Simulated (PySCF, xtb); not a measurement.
Zn(Br)(GeH3) (BrGeH3Zn), SMILES [GeH3][Zn][Br].

GFN2-xTB (xtb 6.7.1) at its own geometry gives an orbital gap of 5.89 eV and a dipole moment of 4.61 D.

Geometry: ωB97X-D3(BJ)/def2-SVP. The structure was generated by enumeration; whether it is a known compound was not checked.

**Question.** What does ωB97X/def2-TZVPD run with PySCF give? (The exact figures need the calculation; the answer reports its results.)

**Answer.** gap 10.90 eV (levels -10.31 and 0.59 eV), dipole 1.84 D.
